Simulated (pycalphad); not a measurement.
Computed with pycalphad from the COST 507 light-alloy database (1999), at 1 atm. The database dates from 1999; later assessments differ in places, in temperatures and in the compounds included. The system is extrapolated from its subsystems; higher-order compounds may be missing. Kinetics are ignored, which matters at the lower temperatures.

### Question
How does the equilibrium phase assembly of Al-0.9Cu-7.47Zn (at.%) change on cooling from 1100 K to 350 K?

### Answer
| T (K) | phases above | phases below |
|---|---|---|
| 899.7 | liquid | fcc + liquid |
| 818.7 | fcc + liquid | fcc |
| 809.4 | fcc | bcc + fcc |
| 448.6 | bcc + fcc | bcc + fcc + hcp (Zn) |
| 438 ± 1 | bcc + fcc + hcp (Zn) | ALCU_THETA + fcc + hcp (Zn) |
Changes were sought between steps of 25 K, so a narrower field can be missed.

Database names, with the compositions (at.%) that they take in these runs: ALCU_THETA: Al 67 Cu 33.
